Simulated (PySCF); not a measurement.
Gas-phase reaction: 2 CH₃I + 2 C₂H₃ (vinyl) ⇌ I₂ + 6 CH₂

Energies from PySCF, thermal terms from the rigid-rotor harmonic-oscillator model, ideal gas at 1 bar. † marks an energy on the PBE0/def2-TZVP geometry and frequencies. Open shells (unrestricted): C₂H₃ (vinyl) (multiplicity 2), CH₂ (multiplicity 3); the rest are closed-shell singlets. B3LYP is the form with VWN-RPA correlation. I: scalar-relativistic def2 core potential, no spin-orbit coupling.

B3LYP/def2-TZVP† gives ΔH°(298 K) = 1757 kJ.

### Question
What do ωB97M-V/def2-TZVP†, BLYP/def2-TZVP†, PBE0/def2-SVP† give?

### Answer
ωB97M-V/def2-TZVP†: 1795 kJ; BLYP/def2-TZVP†: 1778 kJ; PBE0/def2-SVP†: 1749 kJ. For scale, ΔH°(298 K) is 1757 kJ at this level, 1795 kJ at ωB97M-V/def2-TZVP†, and runs from 1674 to 2516 kJ over the 13 levels computed.
